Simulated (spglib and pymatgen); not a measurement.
```cif
data_H16Ca4N8
_chemical_formula_sum 'Ca4 H16 N8'
_space_group_name_H-M_alt 'P21/c'
_space_group_IT_number 14
_space_group_name_Hall '-P 2ybc'
_cell_length_a 6.34317
_cell_length_b 7.23374
_cell_length_c 6.28343
_cell_angle_alpha 90.000
_cell_angle_beta 110.147
_cell_angle_gamma 90.000
loop_
_atom_site_label
_atom_site_type_symbol
_atom_site_symmetry_multiplicity
_atom_site_Wyckoff_symbol
_atom_site_fract_x
_atom_site_fract_y
_atom_site_fract_z
_atom_site_occupancy
Ca1 Ca 4 e 0.75027 0.37713 0.00245 1
H1 H 4 e 0.06871 0.52984 0.38563 1
H2 H 4 e 0.11247 0.18515 0.24453 1
H3 H 4 e 0.37175 0.26470 0.16030 1
H4 H 4 e 0.46560 0.41313 0.36075 1
N1 N 4 e 0.02533 0.61571 0.24770 1
N2 N 4 e 0.49747 0.35971 0.22421 1
```

**Question.** Do the factor-group analysis of the Γ-point phonons.

**Answer.** Point group 2/m, 28 atoms in the primitive cell, 84 modes. Γ = 21Ag + 21Bg + 21Au + 21Bu. Acoustic: Au + 2Bu. IR active: 20Au + 19Bu. Raman active: 21Ag + 21Bg. Silent: none. (Labels as in phonopy's character tables, standard setting.)

**Question.** State what symmetry allows for the dielectric, piezoelectric and elastic tensors.

**Answer.** 
| Property | Value |
|---|---|
| Point group | 2/m |
| Centre of inversion | yes |
| Chiral (Sohncke) group | no |
| Spontaneous polarisation | forbidden |
| Dielectric tensor | 4 independent; non-zero ε11, ε22, ε33, ε13 |
| Piezoelectric tensor | all zero |
| Elastic tensor | 13 independent; non-zero C11, C12, C13, C15, C22, C23, C25, C33, C35, C44, C46, C55, C66 |

(Cartesian frame: b along y, a along x; Voigt indices.)

Structure: Materials Project mp-644307, relaxed with DFT. By spglib and pymatgen, symprec 0.01 Å.
